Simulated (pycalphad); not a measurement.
Source of the numbers: pycalphad with the COST 507 light-alloy database (1999); pressure 1 atm. The data set is of 1999 and partly superseded. Amounts are mole fractions of atoms.

Question: Give the equilibrium state of Al-97.34Zn (wt.%) at 570 K.

Answer: HCP_ZN, fraction 0.881, with 99.23 Zn wt.%; FCC_A1, fraction 0.119, with 79.5 Zn wt.%.

FCC_A1 is fcc; HCP_ZN is hcp (Zn).
